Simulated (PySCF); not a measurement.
Gas-phase reaction: 2 ZrCl2(OH)2 + 4 HCl + O2 = 2 ZrCl4.H2O + 2 H2O2

Computed with PySCF (xtb for GFN2) and rigid-rotor harmonic-oscillator thermochemistry at 1 bar. S°(298 K) at PBE0/def2-TZVP differs from the NASA 1993 table for H2O2 (-8 J/mol/K); whether the harmonic model or the table's entry is off was not settled. † marks an energy on the PBE0/def2-TZVP geometry and frequencies; other levels use their own. MP2 and CCSD(T) freeze the core. Open shells (unrestricted): O2 (multiplicity 3); the rest are closed-shell singlets. GFN2 has no spin-polarisation term. B3LYP is the form with VWN-RPA correlation. Zr: scalar-relativistic def2 core potential, no spin-orbit coupling. No R ln 2 is added for the mirror-image form of H2O2. Adducts (ZrCl4.H2O) have no counterpoise correction, and HF, PBE, BLYP, B3LYP and PBE0 lack dispersion. ZrCl2(OH)2, ZrCl4.H2O: computed as isolated molecules; such fragments, hydroxides, amides, oligomers or adducts are transient or little studied in the gas. MP2 isn't extrapolated to the basis-set limit; its ΔH°(298 K) is 75.0 kJ in def2-SVP and 30.1 kJ in def2-TZVPP. CCSD(T) isn't extrapolated to the basis-set limit. The harmonic model lacks anharmonicity and excited electronic states, which grow with temperature; levels with a mode under 35 cm⁻¹ are left out. Internal rotation in H2O2 is treated as a harmonic vibration of one conformer, which makes the entropy rough. Soft modes under 120 cm⁻¹ make the harmonic entropy rough for ZrCl2(OH)2, ZrCl4.H2O. Warning, point group unlike the PBE0 one: H2O2 (GFN2-xTB).

```
level               ΔE electronic, kJ  ΔH°(298 K), kJ  ΔS°(298 K), J/K  ΔG°(600 K), kJ
------------------  -----------------  --------------  ---------------  --------------
B3LYP/def2-TZVP†                   34              94             -397             334
BLYP/def2-TZVP†                    49             109             -397             349
CCSD(T)/def2-SVP†                   4              64             -397             304
GFN2-xTB                         -699            -639             -407            -394
M06-2X/def2-TZVP†                 -51              10             -397             250
MP2/def2-SVP†                      15              75             -397             315
PBE/def2-TZVP†                     -6              55             -397             295
PBE0/def2-QZVP†                    -6              54             -397             294
PBE0/def2-TZVP                     -6              55             -397             295
r2SCAN/def2-TZVP†                 -11              50             -397             290
ωB97X-V/def2-TZVP†                  0              60             -397             300
```
ΔH° is lowest at GFN2-xTB and highest at BLYP/def2-TZVP†. No reference value is set beside these.
